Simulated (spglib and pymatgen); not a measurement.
An unreduced description of a crystal follows.

```yaml
crystal:
  lattice:
    - [6.97232, -2.01240, 0.00000]
    - [3.57776, 2.01240, 6.14749]
    - [-3.39456, 0.00000, 6.14749]
  atoms:
    - { symbol: Cr, position: [0.23403, 0.08857, 0.32989] }
    - { symbol: Te, position: [0.09266, 0.94720, 0.64016] }
    - { symbol: Te, position: [0.34050, 0.19504, 0.97173] }
    - { symbol: Te, position: [0.85653, 0.71107, 0.97626] }
    - { symbol: Te, position: [0.60482, 0.45936, 0.64946] }
    - { symbol: V, position: [0.71537, 0.56991, 0.29113] }
    - { symbol: V, position: [0.97101, 0.82555, 0.31165] }
```

Question: What is the symmetry of this crystal? Give space group, standard cell and sites.

Answer: Monoclinic, point group m, Pearson symbol mS14; the primitive cell holds 7 atoms. Sites, in one of the equivalent choices of origin:

Space group Cm (No. 8); a = 13.9446 Å, b = 4.0248 Å, c = 7.0224 Å, α = 90.00°, β = 118.91°, γ = 90.00°

```csv
atom,site,symmetry,x,y,z
V,2a,m,0.2582,0.0000,0.2771
V,2a,m,0.0026,0.0000,0.0009
Cr,2a,m,0.2395,0.5000,0.7197
Te,2a,m,0.3809,0.5000,0.5508
Te,2a,m,0.1170,0.0000,0.4508
Te,2a,m,0.1331,0.5000,0.9714
Te,2a,m,0.3687,0.0000,0.0293
```

Structure: Materials Project mp-1216577, relaxed with DFT. By spglib and pymatgen, symprec 0.01 Å.
